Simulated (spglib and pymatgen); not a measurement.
An unreduced description of a crystal follows.

```yaml
crystal:
  lattice:
    - [-7.96582, 0.00000, 0.00000]
    - [-5.69618, 8.13769, 9.61337]
    - [2.91906, 1.57145, -9.61337]
  atoms:
    - { symbol: Co, position: [0.08703, 0.04145, 0.04956] }
    - { symbol: Co, position: [0.42143, 0.92545, 0.66656] }
    - { symbol: K, position: [0.00203, 0.00865, 0.40996] }
    - { symbol: K, position: [0.61133, 0.37025, 0.67736] }
    - { symbol: K, position: [0.75423, 0.48345, 0.35806] }
    - { symbol: K, position: [0.25423, 0.48345, 0.35806] }
    - { symbol: K, position: [0.47083, 0.25865, 0.89506] }
    - { symbol: K, position: [0.50643, 0.95825, 0.30616] }
    - { symbol: K, position: [0.89713, 0.59665, 0.03876] }
    - { symbol: K, position: [0.03763, 0.70825, 0.82106] }
    - { symbol: Mo, position: [0.87043, 0.87355, 0.59656] }
    - { symbol: Mo, position: [0.13073, 0.30055, 0.53606] }
    - { symbol: Mo, position: [0.02553, 0.21735, 0.91236] }
    - { symbol: Mo, position: [0.63803, 0.09335, 0.11956] }
    - { symbol: Mo, position: [0.48293, 0.74955, 0.80376] }
    - { symbol: Mo, position: [0.37773, 0.66635, 0.18006] }
    - { symbol: O, position: [0.64823, 0.11415, 0.31576] }
    - { symbol: O, position: [0.57213, 0.26175, 0.18606] }
    - { symbol: O, position: [0.55263, 0.61365, 0.04756] }
    - { symbol: O, position: [0.93633, 0.70515, 0.53006] }
    - { symbol: O, position: [0.69493, 0.75205, 0.92596] }
    - { symbol: O, position: [0.28583, 0.86245, 0.95586] }
    - { symbol: O, position: [0.81353, 0.21485, 0.79016] }
    - { symbol: O, position: [0.42093, 0.53665, 0.19596] }
    - { symbol: O, position: [0.08753, 0.43025, 0.52016] }
    - { symbol: O, position: [0.46853, 0.00745, 0.96296] }
    - { symbol: O, position: [0.34963, 0.27965, 0.64096] }
    - { symbol: O, position: [0.46513, 0.57955, 0.66736] }
    - { symbol: O, position: [0.64163, 0.97615, 0.69676] }
    - { symbol: O, position: [0.37323, 0.83855, 0.40106] }
    - { symbol: O, position: [0.03993, 0.95945, 0.75316] }
    - { symbol: O, position: [0.95583, 0.35325, 0.66856] }
    - { symbol: O, position: [0.48943, 0.75505, 0.63026] }
    - { symbol: O, position: [0.01903, 0.21185, 0.08586] }
    - { symbol: O, position: [0.04333, 0.38735, 0.04876] }
    - { symbol: O, position: [0.86683, 0.99075, 0.01936] }
    - { symbol: O, position: [0.22263, 0.10445, 0.76026] }
    - { symbol: O, position: [0.15883, 0.68725, 0.07516] }
    - { symbol: O, position: [0.86023, 0.85275, 0.40036] }
    - { symbol: O, position: [0.13523, 0.12835, 0.31506] }
```

Task: Reduce this cell to its standard setting and name the space group.

Result: Triclinic, point group -1, Pearson symbol aP40; the primitive cell holds 40 atoms. Sites, in one of the equivalent choices of origin:

Space group P-1 (No. 2); a = 7.966 Å, b = 10.099 Å, c = 10.169 Å, α = 93.99°, β = 106.68°, γ = 105.96°

```
atom  site  symmetry       x       y       z
----  ----  --------  ------  ------  ------
K       1g        -1  0.0000  0.5000  0.5000
K       2i         1  0.2166  0.7248  0.2618
K       2i         1  0.2522  0.0252  0.9733
K       2i         1  0.6429  0.3868  0.0675
K       1h        -1  0.5000  0.5000  0.5000
Co      2i         1  0.1672  0.0580  0.3665
Mo      2i         1  0.2287  0.2339  0.6796
Mo      2i         1  0.1235  0.3171  0.1391
Mo      2i         1  0.6162  0.1099  0.3484
O       2i         1  0.2109  0.4039  0.7132
O       2i         1  0.1667  0.4468  0.2847
O       2i         1  0.4407  0.2314  0.7993
O       2i         1  0.1190  0.1449  0.1879
O       2i         1  0.2352  0.2284  0.5006
O       2i         1  0.2984  0.3698  0.0593
O       2i         1  0.9046  0.2962  0.0133
O       2i         1  0.3874  0.0073  0.3460
O       2i         1  0.7857  0.0240  0.4191
O       2i         1  0.6060  0.1307  0.1730
O       2i         1  0.6821  0.2783  0.4503
O       2i         1  0.0316  0.1210  0.7188
```

Structure: Materials Project mp-1211822, relaxed with DFT. By spglib and pymatgen, symprec 0.01 Å.
